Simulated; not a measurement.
## InBi structure problem

```
CELL_PARAMETERS angstrom
      3.91135     0.00000     0.00000
      0.00000     3.91135     0.00000
      0.00000     0.00000     3.91135
ATOMIC_POSITIONS crystal
  In 0.00000 0.00000 0.00000
  Bi 0.50000 0.50000 0.50000
```

### Question
Convert this structure to an XYZ file.

### Answer

```xyz
2
Lattice="3.9113 0.0000 0.0000 0.0000 3.9113 0.0000 0.0000 0.0000 3.9113" Properties=species:S:1:pos:R:3 pbc="T T T"
In     0.0000     0.0000     0.0000
Bi     1.9557     1.9557     1.9557
```

Relaxed structure: PBE, not spin-polarised, no dispersion term. This is a model phase: the elements were set into a structure type, and it need not exist. Worked out with spglib and pymatgen to 0.01 Å.
